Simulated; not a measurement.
# ZrSe2/ZrSe2 (1T multilayer): excitons and absorption by GW and BSE

Wanted: the optical gap of ZrSe2/ZrSe2 (1T multilayer), as against its quasiparticle gap.

Calculated with an electronic-structure code; G0W0 and the Bethe-Salpeter equation on LDA, plane waves, PAW.

**1. Starting point**

The cell holds 6 atoms: 2 Zr and 4 Se. Its edges and angles: a = 3.712 Å, b = 3.712 Å, c = 41.400 Å, α = 90.0°, β = 90.0°, γ = 120.0°. Regions: layer 1 (ZrSe2), 3 atoms (1 Zr and 2 Se); layer 2 (ZrSe2), 3 atoms (1 Zr and 2 Se). Vacuum lies along c.

The structure was relaxed with LDA. The runs that relaxed it are not among those shown. The default PAW set here is soft_2. Its files were made with PBE. The Coulomb interaction is cut off across the vacuum.

**2. G0W0 for the gap opening**

G0W0 replaces the xc potential by the self-energy, built once from these orbitals. Only a window of levels is corrected, while the sums run over the empty bands that the input names.

This step: G0W0 on LDA, plane waves, PAW.

The input, input.yaml:

```yaml
crystal:
  lattice:
    - [3.7124920231, 0.0, 0.0]
    - [-1.8562460115, 3.2151124033, 0.0]
    - [0.0, 0.0, 41.4]
  atoms:
    - { symbol: Zr, position: [0.0, 0.0, 0.4281324749] }
    - { symbol: Se, position: [0.3333333333, 0.6666666667, 0.4661134961] }
    - { symbol: Se, position: [0.6666666667, 0.3333333333, 0.3903370596] }
    - { symbol: Zr, position: [0.0, 0.0, 0.5718675251] }
    - { symbol: Se, position: [0.3333333333, 0.6666666667, 0.6096629404] }
    - { symbol: Se, position: [0.6666666667, 0.3333333333, 0.5338865039] }
  periodic: [true, true, false]
kpoints:
  mp_grid: { grid: [6, 6, 1] }
hamiltonian:
  xc: lda
scf:
  occupations: { method: fixed }
  convergence: { dr2_threshold: 1.0e-10 }
gw:
  n_empty_bands: 588
  ecut_chi: 65.0
  qp_bands: [v2, c2]
  qp_kpoints: band_edges
  screening: { model: contour_deformation }
```

Run with:

```bash
dft run input.yaml --threads 4 --pin off --max-ram 17510MiB --backend cpu --events-out ev --progress --plain --runs-dir out
```

Numbers of over 12 decimals in the logs are rounded to 6 here.

The program printed:

```text
Engine: dft, aarch64-unknown-linux-gnu
Pseudopotentials: kind: paw
Pseudopotential: Zr, paw, valence charge 12, recommended cutoff 420 eV (normal), Zr.paw
Pseudopotential: Se, paw, valence charge 16, recommended cutoff 420 eV (normal), Se.paw
Functional definition: SPW92
  exchange = slater_x
  correlation = pw_c
Crystal: 6 atoms, lattice volume = 494.154 Å³
Basis set: ecut = 420 eV, 9715 PW (Γ)
Bands: 53, of which v1, the nominal top of the filled ones, is band 44 counted from 1 (43 counted from 0)
Symmetry: 12 space group operations
Space group: P-3m1 (ITA 164), of the structure as read, at distance tolerance 7.9e-5 Å
k-points: 7 of 36
Non-local potential: Zr, projectors of the file, l = 0: 3, l = 1: 2, l = 2: 2, l = 3: 2
Non-local potential: Se, projectors of the file, l = 0: 2, l = 1: 2, l = 2: 3, l = 3: 1
PAW form: soft (Blöchl's): semilocal exchange-correlation on the pseudo side does not see the compensation charge
PAW frozen core: Zr, regenerated for the run's functional, and the local potential with it (the file was generated under x = pbe(κ = 0.804, μ = 0.219515), c = pbe(β = 0.066725))
PAW frozen core: Se, regenerated for the run's functional, and the local potential with it (the file was generated under x = pbe(κ = 0.804, μ = 0.219515), c = pbe(β = 0.066725))
PAW one-centre angular grid: Zr, 590 points (default); XC on 64 Gauss nodes
PAW one-centre angular grid: Se, 590 points (default); XC on 64 Gauss nodes
Initial density: superposition of atomic densities (neutral atoms: chi_scale 0, normalization atom), corrected by the library's trained network
Initial wavefunctions: pseudopotential atomic-orbital guess
[...]
gw.qp_kpoints: band_edges: 4 of 7 stored k-points solved, in 1 pass; an edge of the gap read off the rows below is read off those points alone
    valence top: of the k-points left out ik 4 came nearest to being solved in a further pass, in band 44 (counted from 1, as in the quasiparticle table): it holds the edge there only if its correction is more favourable than any solved in that band by at least 0.892 eV; those differ by 0.107 eV
    conduction bottom: of the k-points left out ik 5 came nearest to being solved in a further pass, in band 45 (counted from 1, as in the quasiparticle table): it holds the edge there only if its correction is more favourable than any solved in that band by at least 0.858 eV; those differ by 0.136 eV
    ik  band        ε_KS         Σx   Σc(E_QP)       V_xc       Z   E_QP_lin       E_QP  E_QP is
     0    43     -5.6376   -17.5723     1.3919   -16.1854  0.7094    -5.6326    -5.6326  root
     0    44     -5.6376   -17.5723     1.3919   -16.1854  0.7094    -5.6326    -5.6326  root
     0    45     -4.6842   -10.6585    -4.8590   -16.2638  0.6902    -3.8917    -3.9379  root
     0    46     -4.6842   -10.6585    -4.8590   -16.2638  0.6902    -3.8917    -3.9379  root
     1    43     -6.3598   -16.8406     1.1407   -15.7374  0.7003    -6.3224    -6.3223  root
     1    44     -6.1211   -17.0313     1.5909   -15.4120  0.7010    -6.1496    -6.1495  root
     1    45     -4.7426   -10.4129    -4.6195   -15.7186  0.6918    -4.0192    -4.0563  root
     1    46     -4.7244   -10.5384    -4.5726   -15.8021  0.6930    -3.9954    -4.0333  root
[...]
3    43     -6.9233   -17.1130     1.9249   -15.0934  0.6883    -7.0187    -7.0180  root
     3    44     -6.6708   -17.6115     1.9102   -15.5992  0.6982    -6.7733    -6.7728  root
     3    45     -5.4693   -10.2985    -4.0165   -14.9249  0.7016    -4.8351    -4.8593  root
     3    46     -5.3366   -10.5807    -4.0022   -15.2087  0.7002    -4.6835    -4.7108  root
[key lines of the parts left out:]
SCF converged after 11 iterations
Free energy (F): -29695.836354 eV
Fermi energy:    -5.637556 eV
```

Elapsed: 7.9 min, on 4 threads of Arm Neoverse V1, shared host; peak memory 4.8 GiB; 31 min of CPU time.

Numbers from this step:

| Property | Result |
| --- | --- |
| bands summed | 632 |
| plane waves in the screening matrix | 625 |
| q-points in the mesh | 36 |
| G0W0 gap on the mesh | 0.7732 eV |
| k of the valence top | 0, 0, 0 |
| k of the conduction bottom | 0, -0.5, 0 |
| starting gap on the mesh | 0.1683 eV |
| Z at the valence top | 0.7094 |
| Z at the conduction bottom | 0.7016 |
| least direct G0W0 gap on the computed points | 1.695 eV |

The gap on the mesh goes from 0.17 eV to 0.77 eV, a correction of +0.60 eV. Between the two edge states, bare exchange in place of the xc potential would open the gap by 6.01 eV, and correlation takes back 5.41 eV.

The least gap on the mesh changes by +0.605 eV and the levels at the start's least direct gap part by 0.741 eV; the latter is taken as a rigid shift (scissors) of the empty bands in the next step.

**3. The Bethe-Salpeter equation**

Light makes an electron and a hole together. The Bethe-Salpeter equation adds their screened attraction and their exchange, in a window of bands around the gap. The screening is rebuilt for this mesh, statically, with 283 empty bands and 100 eV, which need not match the G0W0 run that gave the shift.

This step: Bethe-Salpeter equation with static RPA screening on LDA, plane waves, PAW.

input.yaml, the sections that differ from step 2:

```yaml
scf:
  occupations: { method: fixed }
gw:
  n_empty_bands: 283
  ecut_chi: 100
  qp_bands: [v1, c1]
  qp_kpoints: []
  bse:
    transition_bands: [v6, c6]
    qp_source: scissors
    spin: both
    broadening: 0.05
    e_max: 5
    de: 0.05
    n_excitons: 12
    scissors: 0.741
# crystal, kpoints, hamiltonian: as in step 2
```

The program printed:

```text
[...]
Crystal: 6 atoms, lattice volume = 494.154 Å³
Basis set: ecut = 420 eV, 9715 PW (Γ)
Bands: 53, of which v1, the nominal top of the filled ones, is band 44 counted from 1 (43 counted from 0)
[... 1 set-up line left out ...]
[...]
k-points: 7 of 36
[...]
SCF iter   1: F=—  HF=-29695.842466 eV  |F-HF|=—  |Δ(HF+E_count)|=         —  Δρ=2.56e-3  dr2=3.02e-2  ethr=1.77e-3  ⟨swp⟩=5.9  Hψ=1362  notcnv=0  defer=46
[...]
SCF iter   9: F=-29695.836354 eV  HF=-29695.836354 eV  |F-HF|=2.01e-9  |Δ(HF+E_count)|=   4.54e-8  Δρ=4.83e-7  dr2=3.06e-9  ethr=1.14e-10  ⟨swp⟩=2.3  Hψ=699  notcnv=0
SCF 1 converged in 9 iterations: F = -29695.836354 eV  dr2 = 3.06e-9
[...]
NSCF: frozen V_eff on 7 k-points
G₀W₀ screening: q 1/7
[... further progress lines ...]
BSE kernel: spin channel 1/2
BSE solve: spin channel 1/2
BSE kernel: spin channel 2/2
BSE solve: spin channel 2/2
SCF converged after 9 iterations
Free energy (F): -29695.836354 eV
[...]
Internal energy: -29695.836354 eV  (E = F + TS)
E sigma→0 (E₀):  -29695.836354 eV
Fermi energy:    -5.637432 eV
[...]
--- Band table (eV; the first three rows and the last of 7) ---
  k-point 0: bands = [... 40 lower, -5.7849, -5.7849, -5.6374, -5.6374, -4.6841, -4.6841, -4.6612, -4.6612, ... 5 higher]
  k-point 1: bands = [... 40 lower, -6.7748, -6.5322, -6.3597, -6.1210, -4.7424, -4.7242, -3.8700, -3.8407, ... 5 higher]
  k-point 2: bands = [... 40 lower, -7.3190, -6.9491, -6.7312, -6.6582, -5.2660, -5.1547, -3.2718, -3.1997, ... 5 higher]
  k-point 6: bands = [... 40 lower, -8.0486, -7.8454, -7.8454, -7.5992, -3.8721, -3.8370, -3.4484, -3.4484, ... 5 higher]
--- G₀W₀: static screening alone, 36 q-points, 283 empty bands' worth ---
[...]
no quasiparticle row is asked (gw.qp_kpoints: []): no self-energy is formed
--- BSE, the full Hamiltonian: transition bands 39..50 (1-based), QP source scissors Δ = 0.7410 eV, η = 0.0500 eV ---
  direct gap over the transition bands E_g = 1.6943 eV
  independent-particle ε₂ (isotropic): the first peak in photon energy that reaches 0.5 of the largest value on the photon grid stands at 1.8500 eV
  singlet: D = 1296 transitions (at most N_k N_v N_c = 36·6·6), matrices of 2.24 MB by symmetry, their asymmetry as assembled 4.01e-12
    solver: dense (1296 poles)
    ε₂ (isotropic): the first peak in photon energy that reaches 0.5 of the largest value on the photon grid stands at 1.4500 eV
    lowest excitons Ω (binding E_g − Ω): Ω1 = 1.4002 eV (0.2942 eV) Ω2 = 1.4095 eV (0.2849 eV) Ω3 = 1.4095 eV (0.2849 eV)
  triplet (exchange-off; dark — its exciton energies are the physical product): D = 1296 transitions (at most N_k N_v N_c = 36·6·6), matrices of 2.24 MB by symmetry, their asymmetry as assembled 4.02e-12
    solver: dense (1296 poles)
[...]
```

Wall time 3 min (4 threads); peak memory 2.4 GiB.

bse_excitons_triplet.tsv:

```text
# bse excitons: channel = triplet (dark — its exciton energies are the physical product), n_excitons = 12 (ranked ascending in energy_ev)
# transition_bands = [39, 50] (1-based inclusive; [v6, c6]), kernel dimension D = 1296 (at most N_k N_v N_c = 36 x 6 x 6), memory of the matrices that symmetry leaves = 2240064 bytes
# qp_source = scissors, shift_ev = 0.741000
# broadening_ev = 0.050000
# hamiltonian = full (excitation and de-excitation coupled)
# exchange_cutoff = none
# solver = dense
# direct_gap_ev = 1.694338
# matrix_asymmetry = 4.021824e-12
# rank	energy_ev	weight_ang2	binding_ev
1	1.394402	0.000000e0	0.299936
2	1.397211	0.000000e0	0.297127
3	1.397211	0.000000e0	0.297127
4	1.401217	0.000000e0	0.293121
5	1.412421	0.000000e0	0.281917
6	1.415468	2.407876e1	0.278870
7	1.415468	2.407876e1	0.278870
8	1.420149	2.220229e-1	0.274189
9	1.574220	0.000000e0	0.120118
10	1.574915	6.509733e0	0.119423
11	1.574915	6.509733e0	0.119423
12	1.577074	1.598470e-1	0.117264
```

Numbers from this step:

```yaml
lowest_singlet_exciton: 1.400 eV
binding_of_the_lowest_state_below_the_direct_gap: 0.2942 eV
first_strong_exciton_over_a_fiftieth_of_the_strongest_listed: 1.429 eV
direct_gap_of_the_transition_levels: 1.694 eV
transitions_in_the_window: 1296
lowest_triplet_exciton: 1.394 eV
triplet_binding: 0.2999 eV
```

The lowest singlet stands at 1.400 eV, 0.294 eV under the least direct gap on its mesh.

Singlet. Exciton lines, with heights relative to the strongest:

| position (eV) | lines merged | label | weight, relative |
| --- | --- | --- | --- |
| 1.400 | 1 | binding 0.294 eV | 0.0 |
| 1.409 | 2 | binding 0.285 eV | 0.0 |
| 1.414 | 1 | binding 0.280 eV | 0.0 |
| 1.419 | 1 | binding 0.276 eV | 0.0 |
| 1.429 | 2 | binding 0.265 eV | 100 |
| 1.433 | 1 | binding 0.261 eV | 0.0 |
| 1.576 | 1 | binding 0.118 eV | 0.0 |
| 1.579 | 2 | binding 0.115 eV | 24 |
| 1.581 | 1 | binding 0.114 eV | 0.0 |

Labels count from the least direct gap. A state built on deeper or higher bands can be bound though it lies near or above that gap.

The ε₂ has structure finer than the step of the table below, so its rows give means over 0.25 eV, whole bins alone (the curve runs from 0 to 5 eV). Peaks (eV: height): BSE xx=yy 1.450: 20.0, 1.650: 19.9, 1.900: 25.3, 2.050: 15.6; BSE zz 3.650: 0.272, 3.900: 0.152, 4.100: 0.153, 4.300: 0.157; no interaction, no local fields xx=yy 1.850: 14.3, 2.200: 19.1, 2.350: 22.5, 2.550: 26.4; no interaction, no local fields zz 2.150: 6.42, 2.800: 3.33, 3.250: 5.60.

Lorentzian half-width 0.05 eV; transition window only. Limits: finite bands, cutoff and mesh; coarse mesh for a sheet; no spin-orbit coupling; exciton not shown settled in the k mesh. The ε₂ by photon energy; means over each step:

| photon energy (eV) | BSE xx=yy | BSE zz | no interaction, no local fields xx=yy | no interaction, no local fields zz |
| --- | --- | --- | --- | --- |
| 0.25 | 0.0502 | 1.8e-4 | 0.0274 | 0.00365 |
| 0.50 | 0.117 | 3.8e-4 | 0.0603 | 0.00781 |
| 0.75 | 0.237 | 6.1e-4 | 0.108 | 0.0132 |
| 1.00 | 0.558 | 9.1e-4 | 0.193 | 0.0213 |
| 1.25 | 3.50 | 0.00139 | 0.398 | 0.0354 |
| 1.50 | 14.2 | 0.00241 | 1.58 | 0.0683 |
| 1.75 | 13.1 | 0.00569 | 10.9 | 0.209 |
| 2.00 | 16.0 | 0.0431 | 9.03 | 1.85 |
| 2.25 | 7.93 | 0.0421 | 15.7 | 2.89 |
| 2.50 | 2.00 | 0.0254 | 16.8 | 0.370 |
| 2.75 | 0.898 | 0.0368 | 4.07 | 1.62 |
| 3.00 | 1.14 | 0.0333 | 1.12 | 1.48 |
| 3.25 | 1.01 | 0.0866 | 1.18 | 3.76 |
| 3.50 | 0.631 | 0.120 | 1.29 | 0.822 |
| 3.75 | 0.990 | 0.156 | 0.701 | 0.741 |
| 4.00 | 2.35 | 0.134 | 0.825 | 0.501 |
| 4.25 | 1.57 | 0.132 | 1.97 | 0.562 |
| 4.50 | 1.27 | 0.0385 | 1.53 | 0.460 |
| 4.75 | 1.08 | 0.0468 | 1.56 | 0.406 |

**4. Outcome**

* direct gap of the transition levels: 1.694 eV
* lowest singlet exciton: 1.400 eV (not shown settled in the k mesh)
* binding of the lowest state below the direct gap: 0.294 eV (not shown settled in the k mesh)
* first strong exciton (over a fiftieth of the strongest listed): 1.429 eV (not shown settled in the k mesh)
* lowest triplet exciton: 1.394 eV (not shown settled in the k mesh)
* BSE settings: 6×6×1 mesh, bands v6 to c6, scissors 0.741 eV, screening to 100 eV, broadening 0.05 eV
* known limits: not at the basis limit; coarse mesh for a sheet; no spin-orbit coupling

In words: The lowest singlet lies at 1.400 eV, 0.294 eV below the direct gap of 1.694 eV; it is dark (under 2 % of the strongest listed), and the first strong state is at 1.429 eV. The lowest triplet lies 6 meV below the lowest singlet, which need not be its partner. Averaged over the axes, the tallest peak within the window lies at 2.5 eV without the electron-hole terms and at 1.9 eV with them, not always the same feature; heights are per volume of the cell and fall as the vacuum grows. On so coarse a mesh in the plane the binding of a sheet's exciton may be far from its limit; no second mesh was run. Screening is static and electronic alone, with no phonons, and the spectrum holds only transitions inside the band window. The mesh in the plane is coarse for a sheet; gap and any exciton binding can still move on denser ones. The many-body steps are scalar-relativistic: spin-orbit coupling is not in them.

[Paths, hosts, dates, memory and timing lines, banners, echoed tables and standing remarks are left out of the program output.]

[Logs are printed without paths, hosts, clocks, repeated set-up lines and the standing remarks that a program may print on its own settings, such as how far it seeks lower states.]

[Runs of the session that timed out or met a known fault of the program may be left out.]

[Cells called generated may have been cut or substituted from an entry of the Crystallography Open Database or the Materials Project.]

[Hosts, paths, dates, database ids (printed as entryN), source tags and the programs' standing remarks are cut or masked in the printed files.]
